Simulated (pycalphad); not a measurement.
CALPHAD calculation (pycalphad, COST 507 light-alloy database (1999)), 1 atm. No gas phase is included, though pure Mg would boil below 1377 °C. The data set is of 1999 and partly superseded. The system is extrapolated from its subsystems; higher-order compounds may be missing. Diffusion is slow at the low end, where real alloys seldom reach equilibrium.

Molar enthalpy of Al-0.9755Mn-0.6805Mg-15.48Cr (wt.%) in equilibrium (SER reference):

```
T (°C)  H (kJ/mol)                                 phases
------  ----------  -------------------------------------
1377         49.75                                 LIQUID
1302         47.30                                 LIQUID
1227         44.85                                 LIQUID
1152         42.41                                 LIQUID
1077         39.98                                 LIQUID
1027         38.37                                 LIQUID
1002         37.57                                 LIQUID
927          29.66                         LIQUID + AL4CR
852          22.36                       LIQUID + AL11CR2
777          18.92                       AL11CR2 + LIQUID
702          15.23                       AL13CR2 + LIQUID
627           9.11      AL13CR2 + FCC_A1 + AL6MN + LIQUID
602           8.08               AL13CR2 + FCC_A1 + AL6MN
577           7.25               AL13CR2 + FCC_A1 + AL6MN
552           6.44               AL13CR2 + FCC_A1 + AL6MN
477           4.12               AL13CR2 + FCC_A1 + AL6MN
402           1.90               AL13CR2 + FCC_A1 + AL6MN
327          -0.24               AL13CR2 + FCC_A1 + AL6MN
252          -2.32               AL13CR2 + FCC_A1 + AL6MN
177          -4.33      AL13CR2 + FCC_A1 + AL6MN + AL12MN
102          -6.32  AL13CR2 + FCC_A1 + AL12MN + ALMG_BETA
```

Cooling from 1002 °C to 602 °C, across the freezing range, releases 29.5 kJ/mol, or 1010 J/g. The slope is 32 J/(mol K) in the liquid and 33 J/(mol K) just below the solidus, where it includes any heat of precipitation. Liquidus 979 °C, solidus 622 °C. Changes were sought between steps of 25 K, so a narrower field can be missed.

Database names, with the compositions (at.%) that they take in these runs: AL4CR: Al 80 Cr 20; AL11CR2: Al 85 Cr 15; AL13CR2: Al 87 Cr 13; AL6MN: Al 86 Mn 14; AL12MN: Al 92 Mn 8; ALMG_BETA: Al 61 Mg 39. FCC_A1 is fcc.
